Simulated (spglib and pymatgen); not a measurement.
Space group P4/mmm (No. 123); a = b = 4.040 Å, c = 7.106 Å, α = β = γ = 90.00°

| atom | site | symmetry | x | y | z |
|---|---|---|---|---|---|
| Tl | 1c | 4/mmm | 0.5000 | 0.5000 | 0.0000 |
| As | 1b | 4/mmm | 0.0000 | 0.0000 | 0.5000 |
| Pd | 1a | 4/mmm | 0.0000 | 0.0000 | 0.0000 |
| Pd | 4i | 2mm. | 0.0000 | 0.5000 | 0.2928 |

In a 2×2×2 supercell of the conventional cell, repeated periodically, the Pd atom at (0.0000, 0.0000, 0.0000) of the first cell is removed; no atom relaxes.

**Question.** Give the symmetry of the changed crystal and its independent sites.

**Answer.** Tetragonal, point group 4/mmm (order 16, from 16), Pearson symbol tP55. (No energy is implied.) Sites in one of the equivalent settings:

Space group P4/mmm (No. 123); a = b = 8.079 Å, c = 14.211 Å, α = β = γ = 90.00°

```csv
atom,site,symmetry,x,y,z
Tl,4j,m.2m,0.2500,0.2500,0.0000
Tl,4k,m.2m,0.2500,0.2500,0.5000
As,2g,4mm,0.0000,0.0000,0.2500
As,4i,2mm.,0.0000,0.5000,0.2500
As,2h,4mm,0.5000,0.5000,0.2500
Pd,1b,4/mmm,0.0000,0.0000,0.5000
Pd,2f,mmm.,0.0000,0.5000,0.0000
Pd,2e,mmm.,0.0000,0.5000,0.5000
Pd,1c,4/mmm,0.5000,0.5000,0.0000
Pd,1d,4/mmm,0.5000,0.5000,0.5000
Pd,8s,.m.,0.0000,0.2500,0.1464
Pd,8s,.m.,0.0000,0.2500,0.3536
Pd,8t,.m.,0.2500,0.5000,0.1464
Pd,8t,.m.,0.2500,0.5000,0.3536
```

Coordinates from mp-11873 of the Materials Project (computed, not measured). (spglib and pymatgen; tolerance 0.01 Å.)
